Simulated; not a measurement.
# Sc on Cu(110): change of the work function, part 2 of 5

Wanted: Δφ(θ) for Sc/Cu(110), starting from the longbridge site.

Plane-wave DFT, r2SCAN, built-in PAW (the session's first sound run).

So far, work function, upper face (eV): step 2 (the clean slab) 4.41.

### 3. Adsorbate added, k-mesh 4×6×1, coverage 0.25 ML

System of this step: Sc/Cu(110). The cell holds 21 atoms: 20 Cu and 1 Sc. Its edges and angles: a = 7.220 Å, b = 5.105 Å, c = 25.528 Å, α = 90.0°, β = 90.0°, γ = 90.0°. Vacuum lies along c.

The clean slab as it ended is repeated in the plane and the adsorbate is set on one face; the cell's size fixes the coverage, and the k-mesh shrinks with it to keep the sampling density about even. Adsorbate and upper layers relax, since the dipole depends on the height.

Input file input.yaml:

```yaml
crystal:
  lattice:
    - [7.22, 0.0, 0.0]
    - [0.0, 5.1053109602, 0.0]
    - [0.0, 0.0, 25.5283906317]
  atoms:
    - { symbol: Cu, position: [0.0, 0.0, 0.3525486636] }
    - { symbol: Cu, position: [0.25, 0.25, 0.4025450679] }
    - { symbol: Cu, position: [0.0, 0.0, 0.4501097593] }
    - { symbol: Cu, position: [0.25, 0.25, 0.5018409027] }
    - { symbol: Cu, position: [0.0, 0.0, 0.545323978] }
    - { symbol: Cu, position: [0.0, 0.5, 0.3525486636] }
    - { symbol: Cu, position: [0.25, 0.75, 0.4025450679] }
    - { symbol: Cu, position: [0.0, 0.5, 0.4501097593] }
    - { symbol: Cu, position: [0.25, 0.75, 0.5018409027] }
    - { symbol: Cu, position: [0.0, 0.5, 0.545323978] }
    - { symbol: Cu, position: [0.5, 0.0, 0.3525486636] }
    - { symbol: Cu, position: [0.75, 0.25, 0.4025450679] }
    - { symbol: Cu, position: [0.5, 0.0, 0.4501097593] }
    - { symbol: Cu, position: [0.75, 0.25, 0.5018409027] }
    - { symbol: Cu, position: [0.5, 0.0, 0.545323978] }
    - { symbol: Cu, position: [0.5, 0.5, 0.3525486636] }
    - { symbol: Cu, position: [0.75, 0.75, 0.4025450679] }
    - { symbol: Cu, position: [0.5, 0.5, 0.4501097593] }
    - { symbol: Cu, position: [0.75, 0.75, 0.5018409027] }
    - { symbol: Cu, position: [0.5, 0.5, 0.545323978] }
    - { symbol: Sc, position: [0.25, 0.0, 0.6474513364] }
kpoints:
  mp_grid: { grid: [4, 6, 1] }
hamiltonian:
  xc: r2scan
scf:
  occupations: { method: fermi_dirac, width: 0.1 }
  convergence: { dr2_threshold: 1.0e-08 }
efield:
  axis: 3
  dipole_correction: true
  ramp_position: 0.97
  ramp_width: 0.06
relax:
  f_tol: 0.02
  max_steps: 60
  constraints: [{ sites: [0, 1, 5, 6, 10, 11, 15, 16] }]
output:
  bader: true
  dos: { projected: true, e_range: [-8, 4] }
  write_potential: true
  write_density: true
  volumetric_format: npy
  elf: true
```

Run with:

```console
$ dft run input.yaml --threads 4 --pin off --max-ram 12288MiB --backend cpu --events-out ev --progress --plain --runs-dir out
```

Numbers of over 12 decimals in the logs are rounded to 6 here.

What it wrote:

```text
[...]
Crystal: 21 atoms, lattice volume = 940.985 Å³
Basis set: ecut = 500 eV, 23909 PW (Γ), exchange–correlation on 216×160×768 points (64 copies of the dense FFT grid, shifted against one another)
Bands: 235, of which v1, the nominal top of the filled ones, is band 196 counted from 1 (195 counted from 0)
Symmetry: 4 space group operations
[...]
k-points: 12 of 24
[...]
SCF iter   1: F=—  HF=-134755.206170 eV  |F-HF|=—  |Δ(HF+E_count)|=         —  Δρ=2.67e-2  dr2=1.25e1  dr2_τ=6.62e-2  ethr=1.77e-3  p=0.261 e·Å  D=5.02e-2 V/Å  ΔV_dip=-1.28 eV  dr2_dipole=2.58e0  V_vac-E_F(+/−)=3.09/4.37 eV  ⟨swp⟩=10.1  Hψ=13344  notcnv=0  defer=132
[...]
SCF iter  19: F=-134754.546059 eV  HF=-134754.546059 eV  |F-HF|=9.60e-10  |Δ(HF+E_count)|=   1.06e-8  Δρ=5.33e-7  dr2=3.07e-9  dr2_τ=2.73e-11  ethr=2.56e-12  p=0.211 e·Å  D=4.06e-2 V/Å  ΔV_dip=-1.04 eV  dr2_dipole=5.68e-10  V_vac-E_F(+/−)=3.26/4.30 eV  ⟨swp⟩=19.2  Hψ=21890  notcnv=0
SCF 1 converged in 19 iterations: F = -134754.546059 eV  dr2 = 3.07e-9
[...]
relax step   1: F+E_penalty+E_count = -134754.54605910 eV  Δ(F+E_penalty+E_count) = +0.000e0 eV  max|allowed force component| = 2.065e0 eV/Å  Δτ_max = 0.0000 Å  (19 SCF iters, accepted)
[...]
SCF iter  15: F=-134754.997632 eV  HF=-134754.997632 eV  |F-HF|=2.65e-9  |Δ(HF+E_count)|=   2.59e-8  Δρ=1.03e-6  dr2=8.31e-9  dr2_τ=9.76e-11  ethr=2.56e-12  p=0.228 e·Å  D=4.39e-2 V/Å  ΔV_dip=-1.12 eV  dr2_dipole=6.97e-10  V_vac-E_F(+/−)=3.19/4.31 eV  ⟨swp⟩=15.1  Hψ=19026  notcnv=0
SCF 2 converged in 15 iterations: F = -134754.997632 eV  dr2 = 8.31e-9
relax step   2: F+E_penalty+E_count = -134754.99763210 eV  Δ(F+E_penalty+E_count) = -4.516e-1 eV  max|allowed force component| = 2.211e0 eV/Å  Δτ_max = 0.1949 Å  (15 SCF iters, accepted)
SCF iter   1: F=—  HF=-134755.182567 eV  |F-HF|=—  |Δ(HF+E_count)|=         —  Δρ=4.30e-3  dr2=1.88e-1  dr2_τ=2.21e0  ethr=4.33e-4  p=0.228 e·Å  D=4.39e-2 V/Å  ΔV_dip=-1.12 eV  dr2_dipole=5.25e-3  V_vac-E_F(+/−)=3.20/4.32 eV  ⟨swp⟩=4.1  Hψ=6096  notcnv=0  defer=220
[...]
SCF iter  16: F=-134755.483017 eV  HF=-134755.483017 eV  |F-HF|=1.02e-9  |Δ(HF+E_count)|=   4.98e-9  Δρ=2.82e-7  dr2=6.31e-10  dr2_τ=8.49e-12  ethr=2.56e-12  p=0.251 e·Å  D=4.82e-2 V/Å  ΔV_dip=-1.23 eV  dr2_dipole=5.23e-12  V_vac-E_F(+/−)=3.09/4.33 eV  ⟨swp⟩=8.8  Hψ=16719  notcnv=0
SCF 3 converged in 16 iterations: F = -134755.483017 eV  dr2 = 6.31e-10
relax step   3: F+E_penalty+E_count = -134755.48301695 eV  Δ(F+E_penalty+E_count) = -4.854e-1 eV  max|allowed force component| = 2.187e0 eV/Å  Δτ_max = 0.1942 Å  (16 SCF iters, accepted)
[...]
relax step   4: F+E_penalty+E_count = -134755.91865953 eV  Δ(F+E_penalty+E_count) = -4.356e-1 eV  max|allowed force component| = 1.908e0 eV/Å  Δτ_max = 0.1939 Å  (16 SCF iters, accepted)
[...]
relax step   5: F+E_penalty+E_count = -134756.27064990 eV  Δ(F+E_penalty+E_count) = -3.520e-1 eV  max|allowed force component| = 1.402e0 eV/Å  Δτ_max = 0.1944 Å  (16 SCF iters, accepted)
[...]
relax step   6: F+E_penalty+E_count = -134756.58678938 eV  Δ(F+E_penalty+E_count) = -3.161e-1 eV  max|allowed force component| = 1.040e0 eV/Å  Δτ_max = 0.2000 Å  (15 SCF iters, accepted)
[...]
relax step   7: F+E_penalty+E_count = -134756.79566957 eV  Δ(F+E_penalty+E_count) = -2.089e-1 eV  max|allowed force component| = 4.596e-1 eV/Å  Δτ_max = 0.2000 Å  (15 SCF iters, accepted)
[...]
relax step   8: F+E_penalty+E_count = -134756.83846870 eV  Δ(F+E_penalty+E_count) = -4.280e-2 eV  max|allowed force component| = 3.260e-2 eV/Å  Δτ_max = 0.1258 Å  (15 SCF iters, accepted)
SCF iter   1: F=—  HF=-134756.834403 eV  |F-HF|=—  |Δ(HF+E_count)|=         —  Δρ=2.28e-4  dr2=4.73e-4  dr2_τ=5.19e-3  ethr=6.12e-7  p=0.322 e·Å  D=6.19e-2 V/Å  ΔV_dip=-1.58 eV  dr2_dipole=3.84e-5  V_vac-E_F(+/−)=2.74/4.32 eV  ⟨swp⟩=2.8  Hψ=6234  notcnv=0  defer=84
[...]
SCF iter   9: F=-134756.838678 eV  HF=-134756.838678 eV  |F-HF|=4.63e-9  |Δ(HF+E_count)|=   1.08e-8  Δρ=8.47e-7  dr2=7.85e-9  dr2_τ=7.11e-11  ethr=2.56e-12  p=0.322 e·Å  D=6.19e-2 V/Å  ΔV_dip=-1.58 eV  dr2_dipole=2.40e-10  V_vac-E_F(+/−)=2.74/4.32 eV  ⟨swp⟩=9.8  Hψ=20451  notcnv=0
SCF 9 converged in 9 iterations: F = -134756.838678 eV  dr2 = 7.85e-9
relax step   9: F+E_penalty+E_count = -134756.83867836 eV  Δ(F+E_penalty+E_count) = -2.097e-4 eV  max|allowed force component| = 2.640e-3 eV/Å  Δτ_max = 0.0041 Å  (9 SCF iters, accepted)
NSCF: frozen V_eff on 12 k-points
[...]
SCF iter   4: F=-134756.838678 eV  HF=-134756.838678 eV  |F-HF|=2.91e-10  |Δ(HF+E_count)|=   1.31e-9  Δρ=3.32e-7  dr2=6.92e-10  dr2_τ=4.44e-12  ethr=1.00e-12  p=0.322 e·Å  D=6.18e-2 V/Å  ΔV_dip=-1.58 eV  dr2_dipole=1.81e-11  V_vac-E_F(+/−)=2.74/4.32 eV  ⟨swp⟩=6.1  Hψ=16627  notcnv=0
SCF 10 converged in 4 iterations: F = -134756.838678 eV  dr2 = 6.92e-10
[...]
SCF converged after 4 iterations
[...]
Free energy (F): -134756.838678 eV
[...]
Internal energy: -134756.539464 eV  (E = F + TS)
E sigma→0 (E₀):  -134756.689071 eV
Entropy (-TS):   -0.299214 eV (-14.248 meV/atom)
Fermi energy:    1.907584 eV
Dipole field:    D = 0.061843 V/Å  (p = 0.321597 e·Å, saw-weighted, corrected)
Work function:   Φ+ = 2.7396 eV   Φ− = 4.3183 eV
[...]
--- Forces (eV/Å), atoms counted from 1 ---
  atom   1  Cu    -0.01311549     0.00000000     0.48694687
  atom   2  Cu     0.00000000     0.01283392    -0.48836901
  atom   3  Cu     0.00111324     0.00000000     0.00051799
  atom   4  Cu     0.00000000     0.00132385    -0.00262627
  atom   5  Cu    -0.00214632     0.00000000     0.00097466
  atom   6  Cu    -0.01920102     0.00000000     0.57648097
  atom   7  Cu     0.00000000    -0.01283392    -0.48836901
  atom   8  Cu     0.00036863     0.00000000     0.00063362
  atom   9  Cu     0.00000000    -0.00132385    -0.00262627
  atom  10  Cu    -0.00113419     0.00000000    -0.00078343
  atom  11  Cu     0.01311549     0.00000000     0.48694687
  atom  12  Cu     0.00000000     0.08749633    -0.57360785
  atom  13  Cu    -0.00111324     0.00000000     0.00051799
  atom  14  Cu     0.00000000     0.00040107    -0.00134268
  atom  15  Cu     0.00214632     0.00000000     0.00097466
  atom  16  Cu     0.01920102     0.00000000     0.57648097
  atom  17  Cu     0.00000000    -0.08749633    -0.57360785
  atom  18  Cu    -0.00036863     0.00000000     0.00063362
  atom  19  Cu     0.00000000    -0.00040107    -0.00134268
  atom  20  Cu     0.00113419     0.00000000    -0.00078343
  atom  21  Sc     0.00000000     0.00000000     0.00236689
  max |Σ_I F_I| component: 1.66e-5 eV/Å
--- Band table (eV; the first three rows and the last of 12) ---
  k-point 0: bands = [... 192 lower, 1.6387, 1.6579, 1.7158, 1.8331, 1.9129, 2.2436, 2.3186, 2.5305, ... 35 higher]
  k-point 1: bands = [... 192 lower, 0.9918, 1.3389, 1.5802, 1.8424, 1.8805, 2.4360, 2.5833, 2.7891, ... 35 higher]
  k-point 2: bands = [... 192 lower, 1.0177, 1.1063, 1.4085, 1.6399, 2.0989, 2.2679, 2.6129, 2.7325, ... 35 higher]
  k-point 11: bands = [... 192 lower, 1.5622, 1.7163, 1.7338, 1.7473, 2.5015, 2.6325, 2.7447, 3.1674, ... 35 higher]
--- Relaxed structure (9 steps of the walk, 9 accepted, 0 SCFs on fresh bases) ---
  F+E_penalty+E_count = -134756.83867836 eV   max|allowed force component| = 2.640e-3 eV/Å
  atoms:
    - { symbol: Cu, position: [0.0, 0.0, 0.3525486636] }
    - { symbol: Cu, position: [0.25, 0.25, 0.4025450679] }
    - { symbol: Cu, position: [-0.000330296, 0.0, 0.449536] }
    - { symbol: Cu, position: [0.25, 0.245655, 0.502890] }
    - { symbol: Cu, position: [-0.033744, 0.0, 0.544384] }
    - { symbol: Cu, position: [0.0, 0.5, 0.3525486636] }
    - { symbol: Cu, position: [0.25, 0.750000, 0.4025450679] }
    - { symbol: Cu, position: [0.00554252, 0.5, 0.450904] }
    - { symbol: Cu, position: [0.25, 0.754345, 0.502890] }
    - { symbol: Cu, position: [0.011499, 0.5, 0.550137] }
    - { symbol: Cu, position: [0.5, 0.0, 0.3525486636] }
    - { symbol: Cu, position: [0.750000, 0.25, 0.4025450679] }
    - { symbol: Cu, position: [0.500330, 0.0, 0.449536] }
    - { symbol: Cu, position: [0.750000, 0.265262, 0.499034] }
    - { symbol: Cu, position: [0.533744, 0.0, 0.544384] }
    - { symbol: Cu, position: [0.5, 0.5, 0.3525486636] }
    - { symbol: Cu, position: [0.750000, 0.750000, 0.4025450679] }
    - { symbol: Cu, position: [0.494457, 0.5, 0.450904] }
    - { symbol: Cu, position: [0.750000, 0.734738, 0.499034] }
    - { symbol: Cu, position: [0.488501, 0.5, 0.550137] }
    - { symbol: Sc, position: [0.25, 0.0, 0.596237] }
--- Bader charges: 21 sites ---
  site symbol  charge [e]  shift [e]
     0     Cu      0.0009     0.0004
     1     Cu     -0.0242     0.0002
     2     Cu      0.0369     0.0002
     3     Cu     -0.1068     0.0002
     4     Cu     -0.3656     0.0001
     5     Cu     -0.0048     0.0004
     6     Cu     -0.0242     0.0002
     7     Cu      0.0259     0.0002
     8     Cu     -0.1068     0.0002
     9     Cu     -0.1665     0.0001
    10     Cu      0.0009     0.0004
    11     Cu     -0.0099     0.0003
    12     Cu      0.0369     0.0002
    13     Cu     -0.0568     0.0002
    14     Cu     -0.3656     0.0001
    15     Cu     -0.0048     0.0004
    16     Cu     -0.0099     0.0003
    17     Cu      0.0259     0.0002
    18     Cu     -0.0568     0.0002
    19     Cu     -0.1665     0.0001
    20     Sc      1.3418     0.0004
  estimated error of the sums over rays = 4.6e-4 e
```

Wall time 47 min (4 threads of Arm Neoverse V1, shared host); peak memory 8.9 GiB; 3.1 h of CPU time.

Step by step:

```csv
step,energy less that of the first step (eV),largest force component (eV/Å)
1,0.0000,2.0648
2,-0.4516,2.2108
3,-0.9370,2.1870
4,-1.3726,1.9080
5,-1.7246,1.4024
6,-2.0407,1.0399
7,-2.2496,0.4596
8,-2.2924,0.0326
9,-2.2926,0.0026
```

The run keeps the 4 symmetry operations that it works with, so distortions that break them were not tested.

The atoms that moved most (Å):

```
atom      dx      dy      dz  length
Sc21   0.000   0.000  -1.307   1.307
 Cu5  -0.244   0.000  -0.024   0.245
Cu15   0.244   0.000  -0.024   0.245
Cu10   0.083   0.000   0.123   0.148
Cu20  -0.083   0.000   0.123   0.148
Cu19   0.000  -0.078  -0.072   0.106
Cu14   0.000   0.078  -0.072   0.106
 Cu8   0.040   0.000   0.020   0.045
```

The relaxed structure:

```xyz
21
Lattice="7.2200 0.0000 0.0000 0.0000 5.1053 0.0000 0.0000 0.0000 25.5284" Properties=species:S:1:pos:R:3
Cu    0.0000    0.0000    9.0000
Cu    1.8050    1.2763   10.2763
Cu   -0.0024    0.0000   11.4759
Cu    1.8050    1.2541   12.8380
Cu   -0.2436    0.0000   13.8973
Cu    0.0000    2.5527    9.0000
Cu    1.8050    3.8290   10.2763
Cu    0.0400    2.5527   11.5109
Cu    1.8050    3.8512   12.8380
Cu    0.0830    2.5527   14.0441
Cu    3.6100    0.0000    9.0000
Cu    5.4150    1.2763   10.2763
Cu    3.6124    0.0000   11.4759
Cu    5.4150    1.3542   12.7395
Cu    3.8536    0.0000   13.8973
Cu    3.6100    2.5527    9.0000
Cu    5.4150    3.8290   10.2763
Cu    3.5700    2.5527   11.5109
Cu    5.4150    3.7511   12.7395
Cu    3.5270    2.5527   14.0441
Sc    1.8050    0.0000   15.2210
```

This step gave:

```
energy at zero smearing        : -134756.6891 eV
work function, upper face      : 2.740 eV
work function, lower face      : 4.318 eV
dipole along the normal        : 0.3216 e·Å
step between the vacuum levels : -1.579 eV
```

Running mean over 1.276 Å of the planar mean; the ramp of the sawtooth is left out. The electron's electrostatic potential energy less the Fermi level by z:

z (Å), electron's electrostatic potential energy less the Fermi level (eV) and a bar from the least value:
```
      3.5       4.32 ##############################
      4.0       4.32 ##############################
      4.5       4.32 ##############################
      5.0       4.32 ##############################
      5.5       4.31 ##############################
      6.0       4.30 ##############################
      6.5       4.25 ##############################
      7.0       4.08 #############################
      7.5       3.47 ############################
      8.0       0.98 #######################
      8.5      -3.72 ############
      9.0      -7.29 #####
      9.5      -8.27 ###
     10.0      -8.57 ##
     10.5      -9.02 #
     11.0      -9.18 #
     11.5      -8.83 #
     12.0      -8.53 ##
     12.5      -8.66 ##
     13.0      -9.30 
     13.5      -9.43 
     14.0      -8.36 ##
     14.5      -5.54 ########
     15.0      -2.29 ################
     15.5      -0.27 ####################
     16.0       1.11 #######################
     16.5       2.10 #########################
     17.0       2.50 ##########################
     17.5       2.65 ##########################
     18.0       2.70 ##########################
     18.5       2.73 ###########################
     19.0       2.73 ###########################
     19.5       2.74 ###########################
     20.0       2.74 ###########################
     20.5       2.74 ###########################
     21.0       2.74 ###########################
     21.5       2.74 ###########################
     22.0       2.74 ###########################
```

The density of states has structure finer than the step of the table below, so its rows give means over 0.5 eV, whole bins alone (the curve runs from -8 to 1.98 eV). Peaks (eV: height): -3.04: 107, -2.98: 104, -2.83: 84.1, -2.08: 94.6, -1.89: 88.1, -1.74: 109, -1.68: 113.

Density of states against energy, zero at the Fermi level; means over each step:

| energy (eV) | density of states (states/eV a cell) |
| --- | --- |
| -7.5 | 2.00 |
| -7.0 | 2.26 |
| -6.5 | 4.05 |
| -6.0 | 4.16 |
| -5.5 | 6.45 |
| -5.0 | 15.4 |
| -4.5 | 30.7 |
| -4.0 | 39.3 |
| -3.5 | 49.7 |
| -3.0 | 73.0 |
| -2.5 | 67.6 |
| -2.0 | 81.9 |
| -1.5 | 47.1 |
| -1.0 | 7.68 |
| -0.5 | 7.69 |
| 0.0 | 9.07 |
| 0.5 | 9.24 |
| 1.0 | 12.6 |
| 1.5 | 8.54 |

Projected DOS per atom over height of the atomic layer and energy from the Fermi level. Layers: Cu4 Cu4 Cu4 Cu4 Cu4 Sc from below.

Values in states/eV, 22 rows by 6 columns, each cell a mean:
```
0.23 0.19 0.20 0.20 0.17 2.86
0.18 0.15 0.12 0.15 0.17 4.84
0.27 0.18 0.21 0.19 0.24 5.57
0.22 0.23 0.18 0.17 0.18 2.41
0.35 0.26 0.32 0.29 0.26 1.72
0.32 0.26 0.25 0.28 0.28 0.82
0.39 0.27 0.30 0.26 0.30 0.46
2.93 1.64 1.43 0.74 0.71 0.48
6.24 3.73 3.58 3.67 3.93 0.26
4.54 3.02 3.22 3.01 4.20 0.54
3.28 3.32 3.29 3.07 3.60 0.45
2.46 3.14 2.89 3.17 3.17 0.39
1.37 2.81 1.81 2.47 2.91 0.40
0.75 2.28 2.36 2.77 2.05 0.33
0.58 1.21 1.93 1.81 1.09 0.30
0.25 0.64 1.02 0.92 0.60 0.15
0.15 0.35 0.39 0.39 0.24 0.09
0.12 0.22 0.19 0.25 0.17 0.07
0.14 0.26 0.25 0.27 0.20 0.09
0.07 0.14 0.12 0.14 0.10 0.05
0.04 0.12 0.18 0.15 0.07 0.03
0.02 0.09 0.14 0.11 0.04 0.02
```
Columns: height of the atomic layer (Å) from 9 to 15.2; rows upwards: energy from the Fermi level (eV) from -7.96 to 1.95.

Electrostatic potential energy in the ca plane at fractional y = 0.000, with atoms of Cu and Sc within 0.2 Å of it. With pseudopotentials it is smooth inside the atoms' cores, unlike the true potential.

Ten even steps from '0' (-51 eV) to '9' (6 eV), each cell a mean:
```
99997200379610038840005899999999999999999999
99998644799863479861026999999999999999999999
99999988999998899986679999999999999999999999
99999999999999999999999999999999999999999999
99999999999999999999999999999999999999999999
99999999999999999999999999999999999999999999
99999988999988899986578999999999999999999999
99998634699853479861026999999999999999999999
99997200379610038840005899999999999999999999
99997100279610038851016899999999999999999999
99998411589731258985458888999999999999999999
99999867899976789999887667889999999999999999
99999999999999999999985224789999999999999999
99999999999999999999872001588999999999999999
99999999999999999999872001588999999999999999
99999999999999999999985224789999999999999999
99999867899986789999887767889999999999999999
99998411489731158985458889999999999999999999
99997100278610028851016899999999999999999999
```
Columns run along c (16.0 Å, from fractional 0.26 to 0.89 of the cell; values clipped at the 3rd and 97th percentile), rows up along a (7.2 Å). Atoms in or near the plane, at fractional coordinates: Cu at (0.35, 0.00), Cu at (0.45, 0.00), Cu at (0.54, 0.97), Cu at (0.35, 0.50), Cu at (0.45, 0.50), Cu at (0.54, 0.53), Sc at (0.60, 0.25).

ELF in the ca plane at fractional y = 0.000, with atoms of Cu and Sc within 0.2 Å of it. It is the smooth field of the valence electrons, not physical close to the nuclei.

Values, 10 rows by 16 columns, each cell a mean:
```
0.05 0.13 0.38 0.22 0.28 0.29 0.21 0.56 0.22 0.31 0.11 0.02 0.00 0.00 0.00 0.00
0.04 0.12 0.19 0.28 0.23 0.22 0.26 0.19 0.17 0.12 0.03 0.00 0.00 0.00 0.00 0.00
0.03 0.12 0.25 0.26 0.25 0.25 0.29 0.27 0.17 0.06 0.01 0.00 0.00 0.00 0.00 0.00
0.04 0.11 0.18 0.27 0.21 0.20 0.24 0.21 0.17 0.17 0.05 0.01 0.00 0.00 0.00 0.00
0.05 0.14 0.53 0.21 0.35 0.37 0.21 0.62 0.25 0.34 0.12 0.02 0.00 0.00 0.00 0.00
0.05 0.13 0.39 0.22 0.28 0.28 0.22 0.26 0.25 0.15 0.10 0.05 0.01 0.00 0.00 0.00
0.04 0.11 0.19 0.28 0.23 0.22 0.30 0.27 0.50 0.37 0.05 0.08 0.02 0.00 0.00 0.00
0.03 0.12 0.25 0.26 0.24 0.25 0.26 0.26 0.47 0.53 0.04 0.09 0.02 0.00 0.00 0.00
0.04 0.11 0.18 0.27 0.21 0.20 0.29 0.26 0.39 0.25 0.06 0.07 0.02 0.00 0.00 0.00
0.05 0.14 0.53 0.21 0.35 0.36 0.20 0.35 0.27 0.22 0.12 0.04 0.01 0.00 0.00 0.00
```
Columns run along c (16.0 Å, from fractional 0.26 to 0.89 of the cell), rows up along a (7.2 Å). Atoms in or near the plane, at fractional coordinates: Cu at (0.35, 0.00), Cu at (0.45, 0.00), Cu at (0.54, 0.97), Cu at (0.35, 0.50), Cu at (0.45, 0.50), Cu at (0.54, 0.53), Sc at (0.60, 0.25).

Valence density in the ca plane at fractional y = 0.000, with atoms of Cu and Sc within 0.2 Å of it. It is the smooth field of the valence electrons, not physical close to the nuclei.

Values in e/Å³, 10 rows by 16 columns, each cell a mean:
```
 0  0 11  1  6  6  1 24  1  0  0  0  0  0  0  0
 0  0  0  0  0  0  0  1  0  0  0  0  0  0  0  0
 0  0  0  0  0  0  0  0  0  0  0  0  0  0  0  0
 0  0  1  0  0  0  0  3  0  0  0  0  0  0  0  0
 0  1 21  1 11 12  1 28  1  0  0  0  0  0  0  0
 0  0 12  1  6  7  0  4  0  0  0  0  0  0  0  0
 0  0  0  0  0  0  0  0  2  1  0  0  0  0  0  0
 0  0  0  0  0  0  0  0  5  2  0  0  0  0  0  0
 0  0  1  0  0  0  0  0  1  0  0  0  0  0  0  0
 0  1 22  1 11 12  1  9  0  0  0  0  0  0  0  0
```
Columns run along c (16.0 Å, from fractional 0.26 to 0.89 of the cell), rows up along a (7.2 Å). Atoms in or near the plane, at fractional coordinates: Cu at (0.35, 0.00), Cu at (0.45, 0.00), Cu at (0.54, 0.97), Cu at (0.35, 0.50), Cu at (0.45, 0.50), Cu at (0.54, 0.53), Sc at (0.60, 0.25).

The relaxation took 9 steps and lowered the energy by 2.3 eV; the largest force on the free atoms ends at 0.0026 eV/Å.

By hand: a sheet of dipoles makes a step −p/(ε₀A) in the electron's potential. With e/ε₀ = 180.95 V·Å, p = 0.3216 e·Å and A = 36.86 Å², that is −180.95 × (0.3216) / 36.86 = -1.579 eV, and the two vacuum levels of the run differ by -1.579 eV.

The covered face has 2.74 eV, -1.67 eV against the clean one; the bare back face has moved by +0.00 eV, a measure of how thin the slab is.

(Part 2 of 5 ends here.)

[Logs are printed without paths, hosts, clocks, repeated set-up lines and the standing remarks that a program may print on its own settings, such as how far it seeks lower states.]

[Hosts, paths, dates, database ids (printed as entryN), source tags and the programs' standing remarks are cut or masked in the printed files.]

[Maps of the electrostatic potential energy from the program leave out the sawtooth potential of an applied field or a dipole correction, so their vacuum need not be flat; planar profiles and work functions include it.]

[The density of states shown here was stored with 400 of the rows of the run's finer table, so its peaks can read low, often by over a quarter, or be missed, and its means over a window can be off by a tenth or more.]
